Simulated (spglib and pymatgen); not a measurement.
NdNiP structure problem

```
CELL_PARAMETERS angstrom
      3.94807     0.00000     0.00000
     -1.97404     3.41913     0.00000
      0.00000     0.00000    16.21994
ATOMIC_POSITIONS crystal
  Nd 0.00000 0.00000 0.00000
  Nd 0.00000 0.00000 0.50000
  Nd 0.00000 0.00000 0.75000
  Nd 0.00000 0.00000 0.25000
  Ni 0.66667 0.33333 0.87497
  Ni 0.33333 0.66667 0.12503
  Ni 0.33333 0.66667 0.37497
  Ni 0.66667 0.33333 0.62503
  P  0.66667 0.33333 0.37514
  P  0.33333 0.66667 0.62486
  P  0.33333 0.66667 0.87514
  P  0.66667 0.33333 0.12486
```

Give the reciprocal lattice vectors (with 2π) and the volume of the Brillouin zone.

rows in 1/Å:
```
1.5915  0.9188  0.0000
0.0000  1.8377  0.0000
0.0000  0.0000  0.3874
```

Zone volume 1.133 Å⁻³.

How many irreducible k-points remain of a Γ-centred 13×13×3 mesh, with time reversal?

42 of 507.

The structure is the DFT-relaxed one (GGA, GGA+U or r2SCAN) of Materials Project entry mp-1102901. (spglib and pymatgen; tolerance 0.01 Å.)
